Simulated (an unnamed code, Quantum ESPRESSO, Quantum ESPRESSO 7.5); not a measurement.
## 1T-PbTe2, 1 layer: biaxial strain by an ASE script

Aim: band edges, gap and stiffness of 1T-PbTe2, 1 layer under biaxial strain.

Calculated with Quantum ESPRESSO 7.5; plane-wave DFT, PBE, GBRV ultrasoft pseudopotentials (geometry by the unnamed code with PAW datasets; geometry under PBE).

**1. Starting point**

The cell holds 3 atoms: 2 Te and 1 Pb. Its edges and angles: a = 3.875 Å, b = 3.875 Å, c = 18.073 Å, α = 90.0°, β = 90.0°, γ = 120.0°. It derives from PbTe2. Vacuum lies along c.

This sheet is a model structure: its symmetry is held, and its stability is not tested here.

**2. Geometry from the unnamed code**

The geometry comes first, from a plane-wave PAW code, so that the later runs on this slab share one structure.

File input.yaml:

```yaml
crystal:
  lattice:
    - [3.875042, 0.0, 0.0]
    - [-1.937521, 3.3558848127, 0.0]
    - [0.0, 0.0, 18.0727701939]
  atoms:
    - { symbol: Te, position: [0.6666666667, 0.3333333333, 0.4149889541] }
    - { symbol: Pb, position: [0.0, 0.0, 0.5] }
    - { symbol: Te, position: [0.3333333333, 0.6666666667, 0.5850110459] }
kpoints:
  mp_grid: { grid: [12, 12, 1] }
hamiltonian:
  xc: pbe
scf:
  occupations: { method: fermi_dirac, width: 0.05 }
  convergence: { dr2_threshold: 1.0e-08 }
efield:
  axis: 3
  dipole_correction: true
  ramp_position: 0.97
  ramp_width: 0.04
relax:
  f_tol: 0.01
  cell: { fix: [c, alpha, beta] }
output:
  write_potential: true
  write_density: true
  volumetric_format: npy
```

Launch:

```bash
dft run input.yaml --threads 2 --pin off --max-ram 4096MiB --backend cpu --events-out ev --progress --plain --runs-dir out
```

Numbers of over 12 decimals in the logs are rounded to 6 here.

The program printed:

```text
Warning: relax.cell: scf.convergence.dr2_threshold = 1e-8 eV is looser than the 3e-10 eV advised for a relaxation that steers and ends on the stress (1e-10 eV for each atom of the cell: 3). What an SCF threshold leaves in a stress goes as its square root, and in the free energy as the threshold itself, and one threshold admits the most on a small cell: [figures from the program's tests cut] Set scf.convergence.dr2_threshold to 3e-10 eV or tighter. The threshold is an SCF's pass mark: one that does not reach it within its budget of iterations ends unconverged, or closes short of it on a stop that the run arms, and scf.convergence.dr2_threshold's page says what that costs each kind of run
Engine: dft, aarch64-unknown-linux-gnu
Pseudopotentials: kind: paw
Pseudopotential: Te, paw, valence charge 16, recommended cutoff 420 eV (normal), Te.paw
Pseudopotential: Pb, paw, valence charge 14, recommended cutoff 420 eV (normal), Pb.paw
Functional definition: PBE
  parameter kappa = 0.804
  parameter beta = 0.066725
  exchange = pbe_x(kappa = kappa, mu = beta*pi^2/3)
  correlation = pbe_c(beta = beta)
Crystal: 3 atoms, lattice volume = 235.022 Å³
Basis set: ecut = 420 eV, 4621 PW (Γ), exchange–correlation on 54×54×250 points (8 copies of the dense FFT grid, shifted against one another)
Bands: 28, of which v1, the nominal top of the filled ones, is band 23 counted from 1 (22 counted from 0)
Symmetry: 6 space group operations
k-points: 19 of 144 (time reversal used)
Non-local potential: Te, projectors of the file, l = 0: 2, l = 1: 2, l = 2: 2, l = 3: 2
Non-local potential: Pb, projectors of the file, l = 0: 2, l = 1: 2, l = 2: 2, l = 3: 2
PAW form: soft (Blöchl's): semilocal exchange-correlation on the pseudo side does not see the compensation charge
PAW one-centre angular grid: Te, 590 points (default); XC on 64 Gauss nodes
PAW one-centre angular grid: Pb, 590 points (default); XC on 64 Gauss nodes
Initial density: superposition of atomic densities (neutral atoms: chi_scale 0, normalization atom), corrected by the library's trained network
Initial wavefunctions: pseudopotential atomic-orbital guess
Functional: x = pbe(κ = 0.804, μ = 0.219515), c = pbe(β = 0.066725)
SCF iter   1: F=—  HF=-25863.465792 eV  |F-HF|=—  |Δ(HF+E_count)|=         —  Δρ=1.53e-3  dr2=1.15e-2  ethr=1.77e-3  p=-0.000 e·Å  D=-2.42e-5 V/Å  ΔV_dip=0.00 eV  dr2_dipole=1.64e-7  V_vac-E_F(+/−)=5.03/5.03 eV  ⟨swp⟩=10.4  Hψ=3228  notcnv=0
efield: sawtooth ramp at fractional position 0.9700 (set: `efield.ramp_position`, or a place that a band, a saddle search or an elastic batch's reference lends), width 0.0400; the density the first Hamiltonian is built on has a dipole p = -0.000 e·Å; the dipole correction subtracts the counter field D = -2.42e-5 V/Å, which shifts the + side's vacuum level by +0.00 eV against the − side's; the planar-averaged density in the ramp window peaks in size at 2.4e-5 e/Å³
preconditioner: auto → LDOS  [metal: Δε(μ)=0.028 eV  Ē_g=14.087 eV  σ=0.050 eV  W_gap=0.14  n_scr=40 (ndim 8)  ℏωp=12.4 eV  f_vac=0.623  D(μ)=2.05/eV (n_scr^D=6)  β→1.0]
SCF iter   2: F=—  HF=-25863.466337 eV  |F-HF|=—  |Δ(HF+E_count)|=   5.46e-4  Δρ=9.94e-4  dr2=4.18e-3  ethr=2.49e-5  p=0.000 e·Å  D=7.87e-5 V/Å  ΔV_dip=-0.00 eV  dr2_dipole=2.08e-7  V_vac-E_F(+/−)=5.13/5.13 eV  ⟨swp⟩=2.8  Hψ=1286  notcnv=0  defer=5
SCF iter   3: F=—  HF=-25863.465722 eV  |F-HF|=—  |Δ(HF+E_count)|=   6.15e-4  Δρ=4.49e-4  dr2=6.85e-4  ethr=9.09e-6  p=0.000 e·Å  D=3.68e-6 V/Å  ΔV_dip=-0.00 eV  dr2_dipole=2.90e-10  V_vac-E_F(+/−)=5.09/5.09 eV  ⟨swp⟩=2.1  Hψ=1050  notcnv=0  defer=5
SCF iter   4: F=—  HF=-25863.465589 eV  |F-HF|=—  |Δ(HF+E_count)|=   1.32e-4  Δρ=1.02e-4  dr2=4.21e-5  ethr=1.49e-6  p=-0.000 e·Å  D=-9.87e-6 V/Å  ΔV_dip=0.00 eV  dr2_dipole=1.64e-9  V_vac-E_F(+/−)=5.09/5.09 eV  ⟨swp⟩=2.0  Hψ=965  notcnv=0  defer=5
SCF iter   5: F=—  HF=-25863.465573 eV  |F-HF|=—  |Δ(HF+E_count)|=   1.66e-5  Δρ=3.46e-5  dr2=4.90e-6  ethr=9.15e-8  p=-0.000 e·Å  D=-5.17e-6 V/Å  ΔV_dip=0.00 eV  dr2_dipole=4.31e-11  V_vac-E_F(+/−)=5.09/5.09 eV  ⟨swp⟩=2.0  Hψ=777  notcnv=0  defer=5
SCF iter   6: F=—  HF=-25863.465553 eV  |F-HF|=—  |Δ(HF+E_count)|=   1.95e-5  Δρ=7.71e-6  dr2=1.52e-7  ethr=1.06e-8  p=-0.000 e·Å  D=-3.76e-6 V/Å  ΔV_dip=0.00 eV  dr2_dipole=2.85e-11  V_vac-E_F(+/−)=5.10/5.10 eV  ⟨swp⟩=3.0  Hψ=1028  notcnv=0  defer=5
SCF iter   7: F=-25863.465553 eV  HF=-25863.465553 eV  |F-HF|=7.09e-9  |Δ(HF+E_count)|=   7.27e-8  Δρ=1.58e-6  dr2=8.23e-9  ethr=2.17e-11  p=-0.000 e·Å  D=-2.74e-6 V/Å  ΔV_dip=0.00 eV  dr2_dipole=2.42e-12  V_vac-E_F(+/−)=5.10/5.10 eV  ⟨swp⟩=8.2  Hψ=4203  notcnv=0
SCF 1 converged in 7 iterations: F = -25863.465553 eV  dr2 = 8.23e-9
  greatest PAW one-centre occupation: 0.998 electrons in one spin orbital (limit 2), on the Te atom at site 2 (counted from 0), in its partial waves of l = 2
relax step   1: F+E_penalty+E_count = -25863.46555325 eV  Δ(F+E_penalty+E_count) = +0.000e0 eV  max|allowed force component| = 5.209e0 eV/Å  Δτ_max = 0.0000 Å  P = +10.217 GPa  Ω = 235.022 Å³  fix = [c, alpha, beta]  reactions: c +10.911 GPa  (7 SCF iters, accepted)
Crystal: 3 atoms, lattice volume = 241.557 Å³
Basis set: ecut = 420 eV, 4789 PW (Γ), exchange–correlation on 54×54×250 points (8 copies of the dense FFT grid, shifted against one another)
Initial density: handed on by an earlier stage of this run
Initial wavefunctions: those handed on with the density
iter 1 solved again at ethr=9.22e-5 eV; its pass at ethr=3.10e-3 eV (dr2=4.24e-2 eV) is discarded
SCF iter   1: F=—  HF=-25865.188535 eV  |F-HF|=—  |Δ(HF+E_count)|=         —  Δρ=4.41e-3  dr2=4.35e-2  ethr=9.22e-5  p=-0.000 e·Å  D=-9.63e-8 V/Å  ΔV_dip=0.00 eV  dr2_dipole=1.21e-10  V_vac-E_F(+/−)=5.10/5.10 eV  ⟨swp⟩=2.0  Hψ=3434  notcnv=0
efield: sawtooth ramp at fractional position 0.9700 (set: `efield.ramp_position`, or a place that a band, a saddle search or an elastic batch's reference lends), width 0.0400; the density the first Hamiltonian is built on has a dipole p = -0.000 e·Å; the dipole correction subtracts the counter field D = -9.63e-8 V/Å, which shifts the + side's vacuum level by +0.00 eV against the − side's; the planar-averaged density in the ramp window peaks in size at 1.5e-6 e/Å³
preconditioner: auto → LDOS  [metal: Δε(μ)=0.022 eV  Ē_g=13.528 eV  σ=0.050 eV  W_gap=0.11  n_scr=40 (ndim 8)  ℏωp=12.2 eV  f_vac=0.602  D(μ)=2.08/eV (n_scr^D=6)  β→1.0]
[...]
SCF 3 converged in 7 iterations: F = -25865.828030 eV  dr2 = 2.54e-9
relax step   3: F+E_penalty+E_count = -25865.82802954 eV  Δ(F+E_penalty+E_count) = -6.460e-1 eV  max|allowed force component| = 8.588e-1 eV/Å  Δτ_max = 0.0909 Å  P = +1.755 GPa  Ω = 260.496 Å³  energy of the carried Pulay correction = -1.636e-3 eV  fix = [c, alpha, beta]  reactions: c +1.927 GPa  (7 SCF iters, accepted)
[...]
relax step   4: F+E_penalty+E_count = -25865.95872607 eV  Δ(F+E_penalty+E_count) = -1.307e-1 eV  max|allowed force component| = 2.701e-1 eV/Å  Δτ_max = 0.0638 Å  P = +0.535 GPa  Ω = 269.784 Å³  energy of the carried Pulay correction = -2.173e-3 eV  fix = [c, alpha, beta]  reactions: c +0.607 GPa  (7 SCF iters, accepted)
[...]
relax step   5: F+E_penalty+E_count = -25865.97576482 eV  Δ(F+E_penalty+E_count) = -1.704e-2 eV  max|allowed force component| = 1.611e-2 eV/Å  Δτ_max = 0.0428 Å  P = -0.058 GPa  Ω = 275.183 Å³  energy of the carried Pulay correction = -2.473e-3 eV  fix = [c, alpha, beta]  reactions: c -0.035 GPa  (7 SCF iters, accepted)
[...]
relax step   6: F+E_penalty+E_count = -25865.97611039 eV  Δ(F+E_penalty+E_count) = -3.456e-4 eV  max|allowed force component| = 5.830e-4 eV/Å  Δτ_max = 0.0017 Å  P = +0.000 GPa  Ω = 273.804 Å³  energy of the carried Pulay correction = -2.397e-3 eV  fix = [c, alpha, beta]  reactions: c +0.000 GPa  (5 SCF iters, accepted)
Basis set: ecut = 420 eV, 5251 PW (Γ), exchange–correlation on 60×60×250 points (8 copies of the dense FFT grid, shifted against one another)
Initial wavefunctions: pseudopotential atomic-orbital guess (no wavefunctions were taken with the density)
iter 1 solved again at ethr=1.02e-6 eV; its pass at ethr=3.10e-3 eV (dr2=4.68e-4 eV) is discarded
SCF iter   1: F=—  HF=-25865.973918 eV  |F-HF|=—  |Δ(HF+E_count)|=         —  Δρ=2.21e-4  dr2=5.37e-6  ethr=1.02e-6  p=0.000 e·Å  D=4.62e-6 V/Å  ΔV_dip=-0.00 eV  dr2_dipole=1.32e-11  V_vac-E_F(+/−)=5.33/5.33 eV  ⟨swp⟩=3.3  Hψ=4149  notcnv=0
efield: sawtooth ramp at fractional position 0.9700 (set: `efield.ramp_position`, or a place that a band, a saddle search or an elastic batch's reference lends), width 0.0400; the density the first Hamiltonian is built on has a dipole p = 0.000 e·Å; the dipole correction subtracts the counter field D = 4.62e-6 V/Å, which shifts the + side's vacuum level by -0.00 eV against the − side's; the planar-averaged density in the ramp window peaks in size at 5.5e-6 e/Å³
preconditioner: auto → LDOS  [metal: Δε(μ)=0.068 eV  Ē_g=12.630 eV  σ=0.050 eV  W_gap=0.33  n_scr=52 (ndim 8)  ℏωp=11.4 eV  f_vac=0.585  D(μ)=3.41/eV (n_scr^D=8)  β→1.0]
SCF iter   2: F=—  HF=-25865.978085 eV  |F-HF|=—  |Δ(HF+E_count)|=   4.17e-3  Δρ=2.18e-5  dr2=1.42e-6  ethr=1.17e-8  p=0.000 e·Å  D=4.64e-6 V/Å  ΔV_dip=-0.00 eV  dr2_dipole=7.23e-13  V_vac-E_F(+/−)=5.33/5.33 eV  ⟨swp⟩=3.1  Hψ=1126  notcnv=0
SCF iter   3: F=—  HF=-25865.978079 eV  |F-HF|=—  |Δ(HF+E_count)|=   6.06e-6  Δρ=7.52e-6  dr2=1.10e-7  ethr=3.09e-9  p=0.000 e·Å  D=4.59e-6 V/Å  ΔV_dip=-0.00 eV  dr2_dipole=1.05e-12  V_vac-E_F(+/−)=5.33/5.33 eV  ⟨swp⟩=2.0  Hψ=973  notcnv=0
SCF iter   4: F=-25865.978085 eV  HF=-25865.978085 eV  |F-HF|=1.32e-7  |Δ(HF+E_count)|=   5.41e-6  Δρ=1.27e-6  dr2=5.03e-9  ethr=2.17e-11  p=0.000 e·Å  D=4.64e-6 V/Å  ΔV_dip=-0.00 eV  dr2_dipole=1.55e-13  V_vac-E_F(+/−)=5.33/5.33 eV  ⟨swp⟩=10.4  Hψ=4315  notcnv=0
SCF 7 converged in 4 iterations: F = -25865.978085 eV  dr2 = 5.03e-9
relax step   7: F+E_penalty+E_count = -25865.97808486 eV  Δ(F+E_penalty+E_count) = -1.974e-3 eV  max|allowed force component| = 7.612e-4 eV/Å  Δτ_max = 0.0000 Å  P = +0.002 GPa  Ω = 273.804 Å³  fix = [c, alpha, beta]  reactions: c -0.002 GPa  stress off target by 4.14e-3 GPa on what of the cell is left free  SCF on the basis re-selected at this cell (its energy is not comparable with the rows above)  (4 SCF iters)
basis re-selected at this cell: Δ(F+E_penalty+E_count) = -1.974e-3 eV, ΔP = +0.002 GPa vs the last step (what re-selecting the basis moved, of the pressure what is left beyond the Pulay correction that the steps carried, after the strain that the cell walked since its last selection, with what the two solves' SCF thresholds leave and, on support functions, any second-order correction that the steps lacked; it is no measure of the basis error at this ecutwfc). The dense FFT grid was sized anew with the basis: this SCF ran on 30×30×125 points, the steps before it on 27×27×125, so part of this shift can come from that change (see relax.cell in the input reference). [rest of the remark cut]
WARN: The output density's exchange-correlation potential varies sharply where the density is thin. Do not read a vacuum level from v_tot or v_xc, or from such a field of the output density. On a cell that repeats whose density bears no net charge and no dipole along the vacuum's axis use v_es (v_loc + v_h of the components); under efield.dipole_correction with no amplitude use v_es + v_field, which holds any externa [...]
SCF converged after 4 iterations
Free energy (F): -25865.978085 eV
Harris-Foulkes:  -25865.978085 eV  (|F-HF|=1.32e-7)
Internal energy: -25865.949142 eV  (E = F + TS)
E sigma→0 (E₀):  -25865.963613 eV
Entropy (-TS):   -0.028943 eV (-9.648 meV/atom)
Fermi energy:    -0.328807 eV
Dipole field:    D = 0.000005 V/Å  (p = 0.000008 e·Å, saw-weighted, corrected)
Work function:   Φ+ = 5.3317 eV   Φ− = 5.3318 eV
Levels:          The Fermi level and band energies are counted from a zero that moves with the ramp; work functions are not
--- Per-component energies (eV) ---
  E_band       = -975.527489
  E_kinetic    = 648.247204
  E_local      = -21148.834399  (includes V_loc(G=0)·N_el)
  E_nonlocal   = -269.721444
  E_hartree    = 10615.418507
  E_xc         = -466.512667
  E_vxc        = -337.046828  (∫ρ·V_xc dr)
  E_paw        = -19732.949537  (= ΣΔE_a)
  E_vpaw       = -1099.005344  (= ΣTr[D̂ρ^β])
  E_aug_tail   = -0.000343  (compensation charges beyond the density's cutoff)
  E_efield     = 0.000000  (sawtooth field / dipole correction)
  E_vefield    = -0.000042  (∫n·V_field dr)
  E_ewald      = 4488.403537
  E_smearing   = -0.028943  (= −TS)
  E_closure    = -0.000000  (closes the sum)
  Σ components = -25865.978085   (vs F -25865.978085, Δ=0.00e0)
--- Forces (eV/Å), atoms counted from 1 ---
  atom   1  Te     0.00000000     0.00000000     0.00076115
  atom   2  Pb    -0.00000000    -0.00000000    -0.00000099
  atom   3  Te     0.00000000    -0.00000000    -0.00076024
  max |Σ_I F_I| component: 8.36e-8 eV/Å
--- Stress (GPa, compression-positive) ---
        0.004138      -0.000000       0.000000
       -0.000000       0.004138       0.000000
        0.000000       0.000000      -0.001762
  P = ⅓ Tr σ = 0.0022 GPa (0.022 kbar)
--- Band table (eV; the first three rows and the last of 19) ---
  k-point 0: bands = [... 19 lower, -0.4502, -0.4502, -0.0109, -0.0109, 0.0362, 2.6417, 3.3317, 3.3317, ... 1 higher]
  k-point 1: bands = [... 19 lower, -1.1272, -0.6150, -0.4284, -0.0159, 0.4520, 2.9313, 3.2751, 3.4481, ... 1 higher]
  k-point 2: bands = [... 19 lower, -1.7683, -1.1266, -0.9623, -0.0910, 0.5136, 2.8605, 3.6932, 3.8701, ... 1 higher]
  k-point 18: bands = [... 19 lower, -3.3213, -3.2258, -1.2734, -1.2734, -0.2979, 3.4060, 3.4060, 4.4309, ... 1 higher]
--- Relaxed structure (6 steps of the walk, 6 accepted, 1 SCFs on fresh bases) ---
  F+E_penalty+E_count = -25865.97808486 eV   max|allowed force component| = 7.612e-4 eV/Å   (the final SCF, on the basis selected at the relaxed cell)
  cell:  # Å, volume = 273.8042 Å³
    - [4.182562, 0.0, 0]
    - [-2.091281, 3.622205, 0]
    - [0, 0, 18.0727701939]
  atoms:
    - { symbol: Te, position: [0.666667, 0.333333, 0.393176] }
    - { symbol: Pb, position: [0, 0, 0.500000] }
    - { symbol: Te, position: [0.333333, 0.666667, 0.606824] }
```

Wall time 30 s (2 threads of Arm Neoverse V2, shared host); peak memory 0.52 GiB.

Relaxation path:

```
step  energy less that of the first step (eV)  largest force component (eV/Å)  pressure (GPa)  volume (Å³)
   1                                   0.0000                          5.2089           10.22       235.02
   2                                  -1.7165                          2.2833            5.02       241.56
   3                                  -2.3625                          0.8588            1.76       260.50
   4                                  -2.4932                          0.2701            0.53       269.78
   5                                  -2.5102                          0.0161           -0.06       275.18
   6                                  -2.5106                          0.0006            0.00       273.80
  7*                                  -2.5125                          0.0008            0.00       273.80
```

Relaxation steps marked * repeat the geometry before them on a plane-wave basis chosen anew for their cell, so energy and pressure can jump there.

Forces are held to the 6 operations that the run works with; a distortion that breaks them can't arise in this run.

```
cell as run  before  after  change
      a (Å)   3.875  4.183  +7.9 %
      b (Å)   3.875  4.183  +7.9 %
```

The atoms that moved most (Å, along periodic axes as changes of fractional coordinates times the final cell, across vacuum about the mean position):

```
atom     dx     dy      dz  length
 Te1  0.000  0.000  -0.394   0.394
 Te3  0.000  0.000   0.394   0.394
```

The relaxed structure:

```xyz
3
Lattice="4.1826 0.0000 0.0000 -2.0913 3.6222 0.0000 0.0000 0.0000 18.0728" Properties=species:S:1:pos:R:3
Te    2.0913    1.2074    7.1058
Pb    0.0000    0.0000    9.0364
Te    0.0000    2.4148   10.9670
```

Numbers from this step:

```
free energy                     : -25865.9781 eV
energy at zero smearing         : -25865.9636 eV
smearing term TS                : 0.02894 eV
Fermi energy                    : -0.3288 eV
symmetry operations             : 6
work function of the upper face : 5.332 eV
work function of the lower face : 5.332 eV
dipole along the normal         : 7.70e-6 e·Å
```

[end of part 1 of 2]

[Logs are printed without paths, hosts, clocks, repeated set-up lines and the standing remarks that a program may print on its own settings, such as how far it seeks lower states.]

[Hosts, paths, dates, database ids (printed as entryN), source tags and the programs' standing remarks are cut or masked in the printed files.]

[Maps of the electrostatic potential energy from the unnamed code leave out the sawtooth potential of an applied field or a dipole correction, so their vacuum need not be flat; planar profiles and work functions include it.]
